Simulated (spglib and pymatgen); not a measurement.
## Na3Mg4InSi8(O11F)2: a form to analyse

Space group P1 (No. 1); a = 5.3514 Å, b = 9.9409 Å, c = 10.4390 Å, α = 61.57°, β = 83.62°, γ = 76.50°

```
atom  site  symmetry       x       y       z
----  ----  --------  ------  ------  ------
Na      1a         1  0.5000  0.2739  0.4530
Na      1a         1  0.4999  0.7228  0.5553
Na      1a         1  0.0740  0.4708  0.9989
Mg      1a         1  0.0000  0.0024  0.9942
Mg      1a         1  0.5005  0.0897  0.8195
Mg      1a         1  0.5004  0.9135  0.1718
Mg      1a         1  0.9997  0.1832  0.6333
In      1a         1  0.9997  0.8179  0.3639
Si      1a         1  0.7961  0.8811  0.6665
Si      1a         1  0.7968  0.5394  0.3381
Si      1a         1  0.2037  0.1214  0.3389
Si      1a         1  0.2043  0.4521  0.6656
Si      1a         1  0.2917  0.8024  0.8320
Si      1a         1  0.2926  0.6329  0.1663
Si      1a         1  0.7080  0.2009  0.1663
Si      1a         1  0.7089  0.3656  0.8321
O       1a         1  0.2915  0.6551  0.9993
O       1a         1  0.7093  0.3456  0.9994
O       1a         1  0.7870  0.8889  0.5092
O       1a         1  0.7973  0.3926  0.4940
O       1a         1  0.2039  0.1138  0.4940
O       1a         1  0.2143  0.6020  0.5094
O       1a         1  0.0808  0.7768  0.7466
O       1a         1  0.0794  0.5255  0.2528
O       1a         1  0.9224  0.2218  0.2520
O       1a         1  0.9211  0.4758  0.7474
O       1a         1  0.7305  0.0463  0.6704
O       1a         1  0.7206  0.7146  0.3289
O       1a         1  0.2800  0.9563  0.3288
O       1a         1  0.2704  0.2828  0.6705
O       1a         1  0.2180  0.9688  0.8339
O       1a         1  0.2172  0.8024  0.1665
O       1a         1  0.7825  0.0314  0.1668
O       1a         1  0.7819  0.1978  0.8335
O       1a         1  0.5794  0.7726  0.7658
O       1a         1  0.5796  0.5396  0.2333
O       1a         1  0.4175  0.2290  0.2306
O       1a         1  0.4177  0.4606  0.7686
F       1a         1  0.7108  0.8997  0.0011
F       1a         1  0.2878  0.1008  0.0013
```

Primitive lattice vectors (Å):
```
5.3514  0.0000  0.0000
2.3203  9.6663  0.0000
1.1607  4.8322  9.1801
```

**Question.** Give the reciprocal lattice vectors (with 2π) and the volume of the Brillouin zone.

**Answer.** rows in 1/Å:
```
 1.1741  -0.2818  -0.0001
 0.0000   0.6500  -0.3421
 0.0000   0.0000   0.6844
```

Zone volume 0.5223 Å⁻³.

**Question.** How many irreducible k-points remain of a Γ-centred 10×6×6 mesh, with time reversal?

**Answer.** 184 of 360.

Structure: Materials Project mp-1173861, relaxed with DFT. Analysis: spglib and pymatgen, 0.01 Å.
